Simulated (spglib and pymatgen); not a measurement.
## TmAu in Pm-3m

```cif
data_AuTm
_chemical_formula_sum 'Tm1 Au1'
_space_group_name_H-M_alt 'Pm-3m'
_space_group_IT_number 221
_space_group_name_Hall '-P 4 2 3'
_cell_length_a 3.52369
_cell_length_b 3.52369
_cell_length_c 3.52369
_cell_angle_alpha 90.000
_cell_angle_beta 90.000
_cell_angle_gamma 90.000
loop_
_atom_site_label
_atom_site_type_symbol
_atom_site_symmetry_multiplicity
_atom_site_Wyckoff_symbol
_atom_site_fract_x
_atom_site_fract_y
_atom_site_fract_z
_atom_site_occupancy
Tm1 Tm 1 b 0.50000 0.50000 0.50000 1
Au1 Au 1 a 0.00000 0.00000 0.00000 1
```

Task: What layers does a cut along (110) meet, and what is the surface unit cell?

Result: Surface mesh 3.524 Å × 4.983 Å, angle 90.0°, area 17.56 Å². The stacking repeats (up to a lateral shift) every 2.492 Å. Layers (atoms within 0.1 Å grouped), per mesh:

| layer | height (Å) | atoms | gap to next (Å) |
|---|---|---|---|
| 1 | 0.00 | Tm Au | 2.49 |

Structure: Materials Project mp-447, relaxed with DFT. Analysis: spglib and pymatgen, 0.01 Å.
